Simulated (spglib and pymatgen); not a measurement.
```cif
data_Bi4K8O10
_chemical_formula_sum 'K8 Bi4 O10'
_space_group_name_H-M_alt 'P-1'
_space_group_IT_number 2
_space_group_name_Hall '-P 1'
_cell_length_a 5.67220
_cell_length_b 9.54530
_cell_length_c 9.80617
_cell_angle_alpha 106.699
_cell_angle_beta 104.956
_cell_angle_gamma 106.162
loop_
_atom_site_label
_atom_site_type_symbol
_atom_site_symmetry_multiplicity
_atom_site_Wyckoff_symbol
_atom_site_fract_x
_atom_site_fract_y
_atom_site_fract_z
_atom_site_occupancy
K1 K 2 i 0.60070 0.00810 0.68360 1
K2 K 2 i 0.62990 0.37760 0.36750 1
K3 K 2 i 0.60920 0.70170 0.04360 1
K4 K 2 i 0.12300 0.21380 0.54890 1
Bi1 Bi 2 i 0.14040 0.54140 0.22860 1
Bi2 Bi 2 i 0.89530 0.11680 0.12430 1
O1 O 2 i 0.23200 0.46000 0.80070 1
O2 O 2 i 0.65050 0.24910 0.58050 1
O3 O 2 i 0.12920 0.00650 0.73560 1
O4 O 2 i 0.25610 0.11470 0.10720 1
O5 O 2 i 0.11920 0.37150 0.33200 1
```

Decompose the zone-centre vibrations into irreducible representations and say which are IR or Raman active.

Point group -1, 22 atoms in the primitive cell, 66 modes. Γ = 33Ag + 33Au. Acoustic: 3Au. IR active: 30Au. Raman active: 33Ag. Silent: none. (Labels as in phonopy's character tables, standard setting.)

Which tensor components does the point group allow?


| Quantity | Result |
|---|---|
| Point group | -1 |
| Centre of inversion | yes |
| Chiral (Sohncke) group | no |
| Spontaneous polarisation | forbidden |
| Dielectric tensor | 6 independent; non-zero ε11, ε22, ε33, ε23, ε13, ε12 |
| Piezoelectric tensor | all zero |
| Elastic tensor | 21 independent; non-zero C11, C12, C13, C14, C15, C16, C22, C23, C24, C25, C26, C33, C34, C35, C36, C44, C45, C46, C55, C56, C66 |

(Cartesian frame: a along x, b in the xy plane; Voigt indices.)

Structure: Materials Project mp-29542, relaxed with DFT. Worked out with spglib and pymatgen to 0.01 Å.
